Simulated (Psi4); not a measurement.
Input for Psi4: SAPT0/aug-cc-pVDZ on C2H9NSe (a complex), monomers drawn apart or pushed together.

```
memory 1837 MB

molecule dimer {
0 1
C    -1.51474278   -0.57553886   -0.86855350
Se   -1.01596425   -0.37286850    1.02522407
N     0.71729308   -1.03897854    1.04689667
H    -1.48724855   -1.62447013   -1.15632559
H    -2.53425606   -0.20074237   -0.96247107
H    -0.85297505    0.01490731   -1.49883026
H     0.74078357   -2.01101562    0.76441283
H     1.32702353   -0.49583144    0.44819257
--
0 1
C     0.55567136    0.22367142    6.76171781
H     0.29732080    1.25728228    6.53342902
H     1.10906573    0.18658493    7.69977421
H    -0.35765732   -0.36296637    6.85575251
H     1.16412953   -0.18290041    5.95533162
units angstrom
symmetry c1
no_reorient
no_com
}

set {
  basis aug-cc-pVDZ
  scf_type df
  freeze_core true
}

energy('sapt0')
```

It printed:

```
[...]
==> Input File <==

--------------------------------------------------------------------------
memory 1837 MB

molecule dimer {
0 1
C    -1.51474278   -0.57553886   -0.86855350
Se   -1.01596425   -0.37286850    1.02522407
N     0.71729308   -1.03897854    1.04689667
H    -1.48724855   -1.62447013   -1.15632559
H    -2.53425606   -0.20074237   -0.96247107
H    -0.85297505    0.01490731   -1.49883026
H     0.74078357   -2.01101562    0.76441283
H     1.32702353   -0.49583144    0.44819257
--
0 1
C     0.55567136    0.22367142    6.76171781
H     0.29732080    1.25728228    6.53342902
H     1.10906573    0.18658493    7.69977421
H    -0.35765732   -0.36296637    6.85575251
H     1.16412953   -0.18290041    5.95533162
units angstrom
symmetry c1
no_reorient
no_com
}

set {
  basis aug-cc-pVDZ
  scf_type df
  freeze_core true
}

energy('sapt0')
--------------------------------------------------------------------------


   => Loading Basis Set <=

    Name: AUG-CC-PVDZ
    Role: ORBITAL
    Keyword: BASIS
    atoms 1, 9       entry C          line   182 file aug-cc-pvdz.gbs
    atoms 2          entry SE         line  3217 file aug-cc-pvdz.gbs
    atoms 3          entry N          line   218 file aug-cc-pvdz.gbs
    atoms 4-8, 10-13 entry H          line    40 file aug-cc-pvdz.gbs

   => Loading Basis Set <=

    Name: AUG-CC-PVDZ
    Role: ORBITAL
    Keyword: BASIS
    atoms 1, 9       entry C          line   182 file aug-cc-pvdz.gbs
    atoms 2          entry SE         line  3217 file aug-cc-pvdz.gbs
    atoms 3          entry N          line   218 file aug-cc-pvdz.gbs
    atoms 4-8, 10-13 entry H          line    40 file aug-cc-pvdz.gbs


  //>>>>>>>>>>>>>>>>>>>>>>>>>>>>>>>>>>>//
  //              Dimer HF             //
  //<<<<<<<<<<<<<<<<<<<<<<<<<<<<<<<<<<<//

   => Libint2 <=

    Primary   basis highest AM E, G, H:  7, 6, 3
    Auxiliary basis highest AM E, G, H:  7, 7, 4
    Onebody   basis highest AM E, G, H:  -, -, -
    Solid Harmonics ordering:            Gaussian


   => Loading Basis Set <=

    Name: AUG-CC-PVDZ
    Role: ORBITAL
    Keyword: BASIS
    atoms 1, 9       entry C          line   182 file aug-cc-pvdz.gbs
    atoms 2          entry SE         line  3217 file aug-cc-pvdz.gbs
    atoms 3          entry N          line   218 file aug-cc-pvdz.gbs
    atoms 4-8, 10-13 entry H          line    40 file aug-cc-pvdz.gbs


         ---------------------------------------------------------
                                   SCF
               by Justin Turney, Rob Parrish, Andy Simmonett
                          and Daniel G. A. Smith
                              RHF Reference
                        1 Threads,   1751 MiB Core
         ---------------------------------------------------------

  ==> Geometry <==

    Molecular point group: c1
    Full point group: C1

    Geometry (in Angstrom), charge = 0, multiplicity = 1:

       Center              X                  Y                   Z               Mass
    ------------   -----------------  -----------------  -----------------  -----------------
         C           -1.514742780000    -0.575538860000    -0.868553500000    12.000000000000
         SE          -1.015964250000    -0.372868500000     1.025224070000    79.916521800000
         N            0.717293080000    -1.038978540000     1.046896670000    14.003074004430
         H           -1.487248550000    -1.624470130000    -1.156325590000     1.007825032230
         H           -2.534256060000    -0.200742370000    -0.962471070000     1.007825032230
         H           -0.852975050000     0.014907310000    -1.498830260000     1.007825032230
         H            0.740783570000    -2.011015620000     0.764412830000     1.007825032230
         H            1.327023530000    -0.495831440000     0.448192570000     1.007825032230
         C            0.555671360000     0.223671420000     6.761717810000    12.000000000000
         H            0.297320800000     1.257282280000     6.533429020000     1.007825032230
         H            1.109065730000     0.186584930000     7.699774210000     1.007825032230
         H           -0.357657320000    -0.362966370000     6.855752510000     1.007825032230
         H            1.164129530000    -0.182900410000     5.955331620000     1.007825032230

  Running in c1 symmetry.

  Rotational constants: A =      0.09648  B =      0.01921  C =      0.01695 [cm^-1]
  Rotational constants: A =   2892.30338  B =    575.84588  C =    508.19782 [MHz]
  Nuclear repulsion =  247.146378281863775

  Charge       = 0
  Multiplicity = 1
  Electrons    = 62
  Nalpha       = 31
  Nbeta        = 31

  ==> Algorithm <==

  SCF Algorithm Type is DF.
  DIIS enabled.
  MOM disabled.
  Fractional occupation disabled.
  Guess Type is SAD.
  Energy threshold   = 1.00e-08
  Density threshold  = 1.00e-08
  Integral threshold = 1.00e-12

  ==> Primary Basis <==

  Basis Set: AUG-CC-PVDZ
    Blend: AUG-CC-PVDZ
    Number of shells: 86
    Number of basis functions
[...]
A     20.993896
     180A     21.096165   181A     25.361004   182A     38.580601
     183A    126.358590   184A    126.623222   185A    126.819191
     186A    659.012138

    Final Occupation by Irrep:
              A
    DOCC [     5 ]
    NA   [     5 ]
    NB   [     5 ]

  @DF-RHF Final Energy:   -40.19963689048753

   => Energetics <=

    Nuclear Repulsion Energy =             13.4420222467889943
    One-Electron Energy =                 -79.7022251473318164
    Two-Electron Energy =                  26.0605660100552896
    Total Energy =                        -40.1996368904875325

Computation Completed


Properties will be evaluated at   0.000000,   0.000000,   0.000000 [a0]

Properties computed using the SCF density matrix


 Multipole Moments:

 ------------------------------------------------------------------------------------
     Multipole            Electronic (a.u.)      Nuclear  (a.u.)        Total (a.u.)
 ------------------------------------------------------------------------------------

 L = 1.  Multiply by 2.5417464519 to convert [e a0] to [Debye]
 Dipole X            :        -10.4831947           10.4820971           -0.0010976
 Dipole Y            :         -4.2327208            4.2330412            0.0003204
 Dipole Z            :       -127.7735798          127.7730652           -0.0005147
 Magnitude           :                                                    0.0012539

 ------------------------------------------------------------------------------------

  Constructing Basis Sets for SAPT...

   => Loading Basis Set <=

    Name: (AUG-CC-PVDZ AUX)
    Role: RIFIT
    Keyword: DF_BASIS_SAPT
    atoms 1, 9       entry C          line   112 file aug-cc-pvdz-ri.gbs
    atoms 2          entry SE         line   900 file aug-cc-pvdz-ri.gbs
    atoms 3          entry N          line   158 file aug-cc-pvdz-ri.gbs
    atoms 4-8, 10-13 entry H          line    30 file aug-cc-pvdz-ri.gbs

   => Loading Basis Set <=

    Name: (AUG-CC-PVDZ AUX)
    Role: JKFIT
    Keyword: DF_BASIS_ELST
    atoms 1, 9       entry C          line   154 file aug-cc-pvdz-jkfit.gbs
    atoms 2          entry SE         line  1269 file aug-cc-pvdz-jkfit.gbs
    atoms 3          entry N          line   212 file aug-cc-pvdz-jkfit.gbs
    atoms 4-8, 10-13 entry H          line    70 file aug-cc-pvdz-jkfit.gbs


  //>>>>>>>>>>>>>>>>>>>>>>>>>>>>>>>>>>>//
  //               SAPT0               //
  //<<<<<<<<<<<<<<<<<<<<<<<<<<<<<<<<<<<//



        SAPT0
    Ed Hohenstein
     6 June 2009

      Orbital Information
  --------------------------
    NSO        =       186
    NMO        =       186
    NRI        =       553
    NRI (Elst) =       740
    NOCC A     =        26
    NOCC B     =         5
    FOCC A     =        11
    FOCC B     =         1
    NVIR A     =       160
    NVIR B     =       181

    Elst10,r            =    -0.000011854281 [Eh]
    Exch10              =     0.000001773449 [Eh]
    Exch10 (S^2)        =     0.000001773446 [Eh]

    Maxiter = 50
    CPHF R converge = 1.000000E-08

    Iter     Energy [mEh]          dE [mEh]         Residual      Time [s]
       1      -0.00013666       0.000136660     5.049585e-05             0
       2      -0.00015274       0.000016075     2.273054e-05             0
       3      -0.00015876       0.000006021     6.038927e-06             0
       4      -0.00015790      -0.000000855     2.461422e-06             0
       5      -0.00015761      -0.000000296     7.932178e-07             0
       6      -0.00015765       0.000000048     2.737322e-07             0
       7      -0.00015769       0.000000039     8.261150e-08             0
       8      -0.00015769      -0.000000006     3.322229e-08             0
       9      -0.00015769      -0.000000002     7.700933e-09             1

    CHF Iterations converged

    Maxiter = 50
    CPHF R converge = 1.000000E-08

    Iter     Energy [mEh]          dE [mEh]         Residual      Time [s]
       1      -0.00968773       0.009687732     5.319447e-04             0
       2      -0.01148082       0.001793084     1.448884e-04             0
       3      -0.01175835       0.000277530     1.896349e-05             0
       4      -0.01171057      -0.000047779     3.054104e-06             0
       5      -0.01171172       0.000001149     8.131935e-07             0
       6      -0.01171240       0.000000682     1.364986e-07             0
       7      -0.01171232      -0.000000079     2.195586e-08             0
       8      -0.01171232       0.000000004     2.006732e-09             0

    CHF Iterations converged

    Ind20,r (A<-B)      =    -0.000000157685 [Eh]
    Ind20,r (B<-A)      =    -0.000011712323 [Eh]
    Ind20,r             =    -0.000011870009 [Eh]
    Exch-Ind20,r (A<-B) =     0.000000085483 [Eh]
    Exch-Ind20,r (B<-A) =     0.000000109289 [Eh]
    Exch-Ind20,r        =     0.000000194773 [Eh]
    Disp20              =    -0.000158694681 [Eh]
    Disp20 (SS)         =    -0.000079347341 [Eh]
    Disp20 (OS)         =    -0.000079347341 [Eh]
    Exch-Disp20         =     0.000000320765 [Eh]
    Exch-Disp20 (SS)    =     0.000000246915 [Eh]
    Exch-Disp20 (OS)    =     0.000000073851 [Eh]

    SAPT Results
  --------------------------------------------------------------------------------------------------------
    Electrostatics                 -0.01185428 [mEh]      -0.00743867 [kcal/mol]      -0.03112341 [kJ/mol]
      Elst10,r                     -0.01185428 [mEh]      -0.00743867 [kcal/mol]      -0.03112341 [kJ/mol]

    Exchange                        0.00177345 [mEh]       0.00111286 [kcal/mol]       0.00465619 [kJ/mol]
      Exch10                        0.00177345 [mEh]       0.00111286 [kcal/mol]       0.00465619 [kJ/mol]
      Exch10(S^2)                   0.00177345 [mEh]       0.00111285 [kcal/mol]       0.00465618 [kJ/mol]

    Induction                      -0.01169718 [mEh]      -0.00734009 [kcal/mol]      -0.03071095 [kJ/mol]
      Ind20,r                      -0.01187001 [mEh]      -0.00744854 [kcal/mol]      -0.03116470 [kJ/mol]
      Exch-Ind20,r                  0.00019477 [mEh]       0.00012222 [kcal/mol]       0.00051138 [kJ/mol]
      delta HF,r (2)               -0.00002195 [mEh]      -0.00001377 [kcal/mol]      -0.00005762 [kJ/mol]

    Dispersion                     -0.15837392 [mEh]      -0.09938113 [kcal/mol]      -0.41581066 [kJ/mol]
      Disp20                       -0.15869468 [mEh]      -0.09958242 [kcal/mol]      -0.41665283 [kJ/mol]
      Exch-Disp20                   0.00032077 [mEh]       0.00020128 [kcal/mol]       0.00084217 [kJ/mol]
      Disp20 (SS)                  -0.07934734 [mEh]      -0.04979121 [kcal/mol]      -0.20832641 [kJ/mol]
      Disp20 (OS)                  -0.07934734 [mEh]      -0.04979121 [kcal/mol]      -0.20832641 [kJ/mol]
      Exch-Disp20 (SS)              0.00024691 [mEh]       0.00015494 [kcal/mol]       0.00064827 [kJ/mol]
      Exch-Disp20 (OS)              0.00007385 [mEh]       0.00004634 [kcal/mol]       0.00019389 [kJ/mol]

  Total HF                         -0.02177802 [mEh]      -0.01366591 [kcal/mol]      -0.05717817 [kJ/mol]
  Total SAPT0                      -0.18015193 [mEh]      -0.11304704 [kcal/mol]      -0.47298883 [kJ/mol]

  Special recipe for scaled SAPT0 (see Manual):
    Electrostatics sSAPT0          -0.01185428 [mEh]      -0.00743867 [kcal/mol]      -0.03112341 [kJ/mol]
    Exchange sSAPT0                 0.00177345 [mEh]       0.00111286 [kcal/mol]       0.00465619 [kJ/mol]
    Induction sSAPT0               -0.01169718 [mEh]      -0.00734009 [kcal/mol]      -0.03071095 [kJ/mol]
    Dispersion sSAPT0              -0.15837392 [mEh]      -0.09938113 [kcal/mol]      -0.41581066 [kJ/mol]
  Total sSAPT0                     -0.18015193 [mEh]      -0.11304704 [kcal/mol]      -0.47298883 [kJ/mol]
  --------------------------------------------------------------------------------------------------------



*** Psi4 exiting successfully. Buy a developer a beer!
```

The run finished.

Cost: roughly 22 core-seconds.
